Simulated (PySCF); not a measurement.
Gas-phase reaction: 3 SiH + 5 CH4 + (CH3)3Si → 4 (CH3)2SiH2

Energies from PySCF, thermal terms from the rigid-rotor harmonic-oscillator model, ideal gas at 1 bar. † marks an energy on the PBE0/def2-TZVP geometry and frequencies; other levels use their own. MP2 and CCSD(T) freeze the core. 6-31G* has spherical d functions here. Open shells (unrestricted): SiH (multiplicity 2, electronic degeneracy 4), (CH3)3Si (multiplicity 2); the rest are closed-shell singlets. Spin-orbit splitting is ignored; it lowers the true energy and changes the entropy of SiH. B3LYP is the form with VWN-RPA correlation. (CH3)3Si: computed as isolated molecules; such fragments, hydroxides, amides, oligomers or adducts are transient or little studied in the gas. MP2 isn't extrapolated to the basis-set limit; its ΔH°(298 K) is -1083.8 kJ in def2-SVP and -1159.8 kJ in def2-TZVPP. CCSD(T) isn't extrapolated to the basis-set limit. The harmonic model lacks anharmonicity and excited electronic states, which grow with temperature; levels with a mode under 35 cm⁻¹ are left out. Internal rotation in (CH3)3Si, (CH3)2SiH2 is treated as a harmonic vibration of one conformer, which makes the entropy rough.

```tsv
level	ΔE electronic, kJ	ΔH°(298 K), kJ	ΔS°(298 K), J/K	ΔG°(600 K), kJ
B3LYP/6-31G*	-1007	-1000	-675	-598
CCSD(T)/def2-SVP†	-1024	-1018	-675	-615
HF/6-31G*	-864	-857	-679	-450
M06-2X/def2-TZVP†	-1120	-1114	-675	-711
MP2/def2-SVP†	-1090	-1084	-675	-681
MP2/def2-TZVPP†	-1166	-1160	-675	-757
PBE/def2-SVP	-1099	-1092	-674	-690
PBE0/def2-QZVP†	-1117	-1111	-675	-709
PBE0/def2-TZVP	-1118	-1111	-675	-709
r2SCAN/def2-TZVP†	-1146	-1140	-675	-737
LDA/def2-TZVP†	-1291	-1285	-675	-882
```
ΔH° is lowest at LDA/def2-TZVP† and highest at HF/6-31G*. No reference value is set beside these.
